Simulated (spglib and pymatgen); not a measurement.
Space group Pnma (No. 62); a = 7.209 Å, b = 4.499 Å, c = 7.132 Å, α = 90.00°, β = 90.00°, γ = 90.00°

| atom | site | symmetry | x | y | z |
|---|---|---|---|---|---|
| Pr | 4c | .m. | 0.0348 | 0.2500 | 0.1857 |
| Ga | 4c | .m. | 0.1684 | 0.2500 | 0.5871 |
| Ni | 4c | .m. | 0.1876 | 0.7500 | 0.4057 |

All Pr atoms are moved by 0.15 Å along [100], the rest is kept.

Question: Give the symmetry of the changed crystal and its independent sites.

Answer: Orthorhombic, point group mm2 (order 4, from 8), Pearson symbol oP12. Sites in one of the equivalent settings:

Space group Pmc2₁ (No. 26); a = 4.499 Å, b = 7.132 Å, c = 7.209 Å, α = 90.00°, β = 90.00°, γ = 90.00°

| atom | site | symmetry | x | y | z |
|---|---|---|---|---|---|
| Pr | 2a | m.. | 0.0000 | 0.0643 | 0.5556 |
| Pr | 2b | m.. | 0.5000 | 0.4357 | 0.4860 |
| Ga | 2a | m.. | 0.0000 | 0.3371 | 0.1684 |
| Ga | 2b | m.. | 0.5000 | 0.1629 | 0.8316 |
| Ni | 2a | m.. | 0.0000 | 0.6557 | 0.3124 |
| Ni | 2b | m.. | 0.5000 | 0.1557 | 0.1876 |

The structure is the DFT-relaxed one (GGA, GGA+U or r2SCAN) of Materials Project entry mp-1103558. Analysis: spglib and pymatgen, 0.01 Å.
